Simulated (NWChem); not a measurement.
# fluoroethylene carbonate (C3H3FO3); SMILES O=C1OC[C@H](F)O1

```xyz
10

O     -0.6185    -2.1962     0.2271
C     -0.1825    -1.1153     0.0369
O      1.0645    -0.7030     0.3252
C      1.2619     0.6124    -0.1461
C     -0.1549     1.0942    -0.4348
F     -0.6297     1.8319     0.6013
O     -0.8748    -0.0858    -0.5352
H      1.7411     1.2233     0.6302
H      1.8884     0.5963    -1.0518
H     -0.2791     1.6791    -1.3577
```
Atoms are numbered in this order, from 1.

All runs: NWChem. Coordinates come from a PBE0/def2-SVP optimisation. Level: M05-2X/def2-SVP with SMD (1 M gas to 1 M solution), gas-phase geometry.

For solvent 2-propanol:

```
Property                                     Result
-------------------------------------------  ------
solvation free energy (kcal/mol)               -8.9
cavity-dispersion-structure term (kcal/mol)     3.0
```

**Question.** How do the values read with solvent 1-octanol instead?

**Answer.** 
* **solvation free energy (kcal/mol)**: -7.5
* **cavity-dispersion-structure term (kcal/mol)**: 4.0
